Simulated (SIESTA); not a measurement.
Input and output of a self-consistent single point for Li₂Se (P1, 3 atoms in the cell) (SIESTA)

Method of the run: SIESTA 5.4.2 with GGA PBE, numerical atomic orbitals DZP, PseudoDojo PBE standard norm-conserving potentials (rewritten from UPF to PSML).

The input file:

```
# files in the folder: Li.psml Se.psml (PseudoDojo PBE standard)
SystemName  Li2Se
SystemLabel Li2Se

NumberOfAtoms                3
NumberOfSpecies              2
%block ChemicalSpeciesLabel
  1 3 Li
  2 34 Se
%endblock ChemicalSpeciesLabel
LatticeConstant              4.242641 Ang
%block LatticeVectors
     0.000000000    0.707106729    0.707106729
     0.707106729    0.000000000    0.707106729
     0.707106729    0.707106729    0.000000000
%endblock LatticeVectors
AtomicCoordinatesFormat      Bohr
%block AtomicCoordinatesAndAtomicSpecies
     2.797444730    2.811243510    2.876280325  1
     8.491595835    8.537862000    8.433112591  1
     0.049316183   -0.010748762    0.028963832  2
%endblock AtomicCoordinatesAndAtomicSpecies

XC.functional                GGA
XC.authors                   PBE
PAO.BasisSize                DZP
PAO.EnergyShift              0.005 Ry
PAO.Polarization.NonPerturbative true
MeshCutoff                   400 Ry
%block kgrid.MonkhorstPack
    5   0   0  0.0
    0   5   0  0.0
    0   0   5  0.0
%endblock kgrid.MonkhorstPack
OccupationFunction           FD
ElectronicTemperature        20.0 meV

MaxSCFIterations             150
SCF.Mixer.Method             Pulay
SCF.Mixer.Weight             0.1
SCF.Mixer.History            8
SCF.DM.Tolerance             1.0E-05
Diag.ParallelOverK           true
WriteForces                  true
Charge.Mulliken              end
```

Output (repeated stretches shortened):

```
reinit: Reading from file input.fdf

reinit: System Name: Li2Se
reinit: System Label: Li2Se

coor:   Atomic-coordinates input format  =     Cartesian coordinates
coor:                                            (in Bohr units)

siesta: Atomic coordinates (Bohr) and species
siesta:      2.79744   2.81124   2.87628  1        1
siesta:      8.49160   8.53786   8.43311  1        2
siesta:      0.04932  -0.01075   0.02896  2        3

siesta: System type = bulk

initatomlists: Number of atoms, orbitals, and projectors:      3    30    34

siesta: ******************** Simulation parameters ****************************
redata: Spin configuration                          = none
redata: Time-Reversal Symmetry                      = T
redata: Number of Atomic Species                    =        2
redata: Mesh Cutoff                                 =   400.0000 Ry
redata: Net charge of the system                    =     0.0000 |e|
redata: Min. number of SCF Iter                     =        0
redata: Max. number of SCF Iter                     =      150
redata: SCF convergence failure will abort job
redata: SCF mix quantity                            = Hamiltonian
redata: Mix DM or H after convergence               =   F
redata: Recompute H after scf cycle                 =   F
redata: Mix DM in first SCF step                    =   T
redata: No kicks to SCF
redata: DM Mixing Weight for Kicks                  =     0.5000
redata: Require Harris convergence for SCF          =   F
redata: Harris energy tolerance for SCF             =     0.000100 eV
redata: Require DM convergence for SCF              =   T
redata: DM tolerance for SCF                        =     0.000010
redata: Require EDM convergence for SCF             =   F
redata: EDM tolerance for SCF                       =     0.001000 eV
redata: Require H convergence for SCF               =   T
   [... lines left out ...]
diag: Parallel distribution                         =     1 x     1
diag: Used triangular part                          = Lower
diag: Absolute tolerance                            =  0.100E-15
diag: Orthogonalization factor                      =  0.100E-05
diag: Memory factor                                 =  1.0000

superc: Internal auxiliary supercell:     7 x     7 x     7  =     343
superc: Number of atoms, orbitals, and projectors:   1029  10290  11662

                        Single-point calculation

superc: Internal auxiliary supercell:     7 x     7 x     7  =     343
superc: Number of atoms, orbitals, and projectors:   1029  10290  11662

outcell: Unit cell vectors (Ang):
        0.000000    3.000000    3.000000
        3.000000    0.000000    3.000000
        3.000000    3.000000    0.000000

outcell: Cell vector modules (Ang)   :    4.242641    4.242641    4.242641
outcell: Cell angles (23,13,12) (deg):     60.0000     60.0000     60.0000
outcell: Cell volume (Ang**3)        :     54.0000
new_DM -- step:     1
Initializing Density Matrix...

Attempting to read DM from file... Failed...
DM filled with atomic data:

InitMesh: MESH = 48 x 48 x 48 = 110592
InitMesh: Mesh cutoff (required, used) =   400.000   530.644 Ry

stepf: Fermi-Dirac step function
        iscf     Eharris(eV)        E_KS(eV)     FreeEng(eV)     dDmax    Ef(eV) dHmax(eV)
   scf:    1    -3689.324935    -3693.886419    -3693.886419  0.575280 -6.091488  0.673805
   scf:    2    -3693.896878    -3693.891793    -3693.891793  0.006332 -6.069375  0.547781
   scf:    3    -3693.906344    -3693.901598    -3693.901598  0.028366 -5.993703  0.234995
   scf:    4    -3693.901947    -3693.901783    -3693.901783  0.007970 -6.141578  0.015598
   scf:    5    -3693.901782    -3693.901784    -3693.901784  0.000415 -6.130350  0.011483
   scf:    6    -3693.901788    -3693.901787    -3693.901787  0.000534 -6.132419  0.001302
   scf:    7    -3693.901787    -3693.901787    -3693.901787  0.000104 -6.132502  0.000195
mix: Pulay -- inversion failed, > SVD [rank/size] 5 / 6
   scf:    8    -3693.901787    -3693.901787    -3693.901787  0.000014 -6.132396  0.000116
mix: Pulay -- inversion failed, > SVD [rank/size] 5 / 7
   scf:    9    -3693.901787    -3693.901787    -3693.901787  0.000002 -6.132397  0.000105
SCF Convergence by DM+H criterion
max |DM_out - DM_in|         :     0.0000024554
max |H_out - H_in|      (eV) :     0.0001045002
SCF cycle converged after 9 iterations

Using DM_out to compute the final energy and forces

siesta: E_KS(eV) =            -3693.9018

siesta: E_KS - E_eggbox =     -3693.9018

siesta: Atomic forces (eV/Ang):
     1    0.094341    0.035036   -0.058995
     2    0.057342   -0.079420    0.146016
     3   -0.151718    0.044459   -0.087051
   Tot   -0.000035    0.000075   -0.000030
   Max    0.151718
   Res    0.092554    sqrt( Sum f_i^2 / 3N )
   Max    0.151718    constrained

Stress tensor Voigt[x,y,z,yz,xz,xy] (kbar):       -7.77       -8.09       -8.19       -0.75       -2.06        2.34
(Free)E + p*V (eV/cell)    -3693.6315
Target enthalpy (eV/cell)    -3693.9018

siesta: Program's energy decomposition (eV):
siesta: Ebs     =      -839.931987
siesta: Eions   =      3829.070673
siesta: Ena     =       159.817298
siesta: Ekin    =      2422.328483
siesta: Enl     =     -1697.227192
siesta: Eso     =         0.000000
siesta: Edftu   =         0.000000
siesta: DEna    =         2.980985
siesta: DUscf   =         0.143400
siesta: DUext   =         0.000000
siesta: Ex      =      -714.092756
siesta: Ec      =       -38.781332
siesta: Exc     =      -752.874088
siesta: Eharris =     -3693.901787
siesta: Etot    =     -3693.901787
siesta: FreeEng =     -3693.901787

siesta: Atomic forces (eV/Ang):
siesta:      1    0.094341    0.035036   -0.058995
siesta:      2    0.057342   -0.079420    0.146016
siesta:      3   -0.151718    0.044459   -0.087051
siesta: ----------------------------------------
siesta:    Tot   -0.000035    0.000075   -0.000030

siesta: Stress tensor (static) (eV/Ang**3):
siesta:    -0.004851    0.001459   -0.001283
siesta:     0.001459   -0.005050   -0.000465
siesta:    -0.001283   -0.000465   -0.005113

siesta: Cell volume =         54.000000 Ang**3

siesta: Pressure (static):
siesta:                Solid            Molecule  Units
siesta:           0.00005451          0.00001102  Ry/Bohr**3
siesta:           0.00500469          0.00101163  eV/Ang**3
siesta:           8.01839147          1.62081465  kBar

mulliken: Atomic and Orbital Populations:

Species: Li
Atom  Qatom  Qorb
               1s      2s      2s      2py     2pz     2px
   1  2.848   2.007  -0.219   0.269   0.264   0.263   0.263
   2  2.850   2.007  -0.217   0.268   0.264   0.264   0.264

Species: Se
Atom  Qatom  Qorb
               4s      4s      4py     4pz     4px     4py     4pz     4px
               3dxy    3dyz    3dz2    3dxz    3dx2-y2 4dxy    4dyz    4dz2
               4dxz    4dx2-y2
   3 16.302   1.658   0.086   1.487   1.488   1.488   0.035   0.035   0.034
              2.001   2.001   2.001   2.001   2.001  -0.007  -0.007   0.002

             -0.007   0.002

mulliken: Qtot =       22.000

Mulliken Atomic Populations:
Atom #   charge [q] valence [e]  Species
     1     0.151690    2.848310  Li
     2     0.150448    2.849552  Li
     3    -0.302138   16.302138  Se
 Total     0.000000
```

The run converged in 9 iterations.

The starting cell has typed, rounded lattice constants, without a prior relaxation at this level. Its atoms were displaced at random from the sites of space group no. 225. Values carry the incompleteness of an atom-centred basis.
